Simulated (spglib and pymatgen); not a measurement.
Space group Cmcm (No. 63); a = 4.400 Å, b = 17.256 Å, c = 4.231 Å, α = 90.00°, β = 90.00°, γ = 90.00°

| atom | site | symmetry | x | y | z |
|---|---|---|---|---|---|
| La | 4c | m2m | 0.0000 | 0.1057 | 0.2500 |
| Cu | 4c | m2m | 0.0000 | 0.3209 | 0.2500 |
| Ge | 4c | m2m | 0.0000 | 0.4599 | 0.2500 |
| Ge | 4c | m2m | 0.0000 | 0.2481 | 0.7500 |

List all atoms of the conventional cell.

16 atoms, in fractional coordinates:

| atom | x | y | z |
|---|---|---|---|
| La | 0.0000 | 0.1057 | 0.2500 |
| La | 0.0000 | 0.8943 | 0.7500 |
| La | 0.5000 | 0.3943 | 0.7500 |
| La | 0.5000 | 0.6057 | 0.2500 |
| Cu | 0.0000 | 0.3209 | 0.2500 |
| Cu | 0.0000 | 0.6791 | 0.7500 |
| Cu | 0.5000 | 0.1791 | 0.7500 |
| Cu | 0.5000 | 0.8209 | 0.2500 |
| Ge | 0.0000 | 0.4599 | 0.2500 |
| Ge | 0.0000 | 0.5401 | 0.7500 |
| Ge | 0.5000 | 0.0401 | 0.7500 |
| Ge | 0.5000 | 0.9599 | 0.2500 |
| Ge | 0.0000 | 0.2481 | 0.7500 |
| Ge | 0.0000 | 0.7519 | 0.2500 |
| Ge | 0.5000 | 0.2519 | 0.2500 |
| Ge | 0.5000 | 0.7481 | 0.7500 |

The structure is the DFT-relaxed one (GGA, GGA+U or r2SCAN) of Materials Project entry mp-1080588. By spglib and pymatgen, symprec 0.01 Å.
